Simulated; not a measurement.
System: Ti2CO2/Ti2CO2 (MXene bilayer).

The cell holds 10 atoms: 2 C, 4 Ti and 4 O. Its edges and angles: a = 2.985 Å, b = 2.985 Å, c = 45.500 Å, α = 90.0°, β = 90.0°, γ = 120.0°. Regions: layer 1 (Ti2CO2), 5 atoms (1 C, 2 Ti and 2 O); layer 2 (Ti2CO2), 5 atoms (1 C, 2 Ti and 2 O). Vacuum lies along c.

```xyz
10
Lattice="2.9853 0.0000 0.0000 -1.4927 2.5854 0.0000 0.0000 0.0000 45.5000" Properties=species:S:1:pos:R:3
C     0.0000    0.0000   19.3817
Ti    0.0000    1.7236   20.6743
Ti    1.4927    0.8618   18.0905
O     1.4927    0.8618   21.5702
O     0.0000    1.7236   17.1820
C     1.4927    0.8618   26.1180
Ti    0.0000    1.7236   27.4093
Ti    0.0000    0.0000   24.8274
O     0.0000    0.0000   28.3180
O     0.0000    1.7236   23.9254
```

The structure was relaxed with PBEsol-D3(BJ). In the band run's own cell and settings the largest force is 0.10 eV/Å. The runs that relaxed it are not among those shown.

Gaps computed with an electronic-structure code without a self-energy: PBEsol 0.13 eV.

Q: What gap should G0W0 on PBEsol give (6×6×1 mesh, 325 empty bands, screening to 55 eV, PAW set soft_1 files)?

About 0.86 eV: on its mesh the run moves the gap from 0.05 eV by +0.82 eV. Bands and cutoff are finite, so the gap is not at the basis limit. The miss can reach some tenths of an eV and take either sign; the mesh is an error of its own. The mesh in the plane is coarse for a sheet; gap and any exciton binding can still move on denser ones. The program marks a band-edge row as in doubt, so the gap is less sure than its digits.

Measured cost of this study's runs, whether or not they are used above (PBEsol, Ti2CO2, 10 atoms, cutoff 420 eV), all on 4 threads of Arm Neoverse V1, shared host:

| run | k-mesh | empty bands | screening cutoff | frequencies | wall time |
| --- | --- | --- | --- | --- | --- |
| SCF and bands | 9×9×1 | – | – | – | 21 s |
| G0W0 | 6×6×1 | 325 | 55 eV | contour deformation | 5.2 min |

[Paths, hosts, dates, memory and timing lines, banners, echoed tables and standing remarks are left out of the program output.]

[Logs are printed without paths, hosts, clocks, repeated set-up lines and the standing remarks that a program may print on its own settings, such as how far it seeks lower states.]

[Runs of the session that timed out or met a known fault of the program may be left out.]

[Cells called generated may have been cut or substituted from an entry of the Crystallography Open Database or the Materials Project.]

[Hosts, paths, dates, database ids (printed as entryN), source tags and the programs' standing remarks are cut or masked in the printed files.]
